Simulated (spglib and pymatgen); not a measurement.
**CrBrO in Pmmn**

Space group Pmmn, origin choice 1 (No. 59); a = 3.353 Å, b = 3.949 Å, c = 8.869 Å, α = β = γ = 90.00°

```csv
atom,site,symmetry,x,y,z
Cr,2a,mm2,0.0000,0.0000,0.5945
Br,2b,mm2,0.0000,0.5000,0.1943
O,2b,mm2,0.5000,0.0000,0.4543
```

Describe the stacking of atomic layers parallel to (001) and the surface mesh of an ideal cut.

Surface mesh 3.353 Å × 3.949 Å, angle 90.0°, area 13.24 Å². The stacking repeats (up to a lateral shift) every 8.869 Å. Layers (atoms within 0.1 Å grouped), per mesh:

```tsv
layer	height (Å)	atoms	gap to next (Å)
1	0.00	Br	1.87
2	1.87	Cr	0.43
3	2.31	O	0.81
4	3.12	O	0.43
5	3.55	Cr	1.87
6	5.42	Br	3.45
```

The structure is the DFT-relaxed one (GGA, GGA+U or r2SCAN) of Materials Project entry mp-27842. (spglib and pymatgen; tolerance 0.01 Å.)
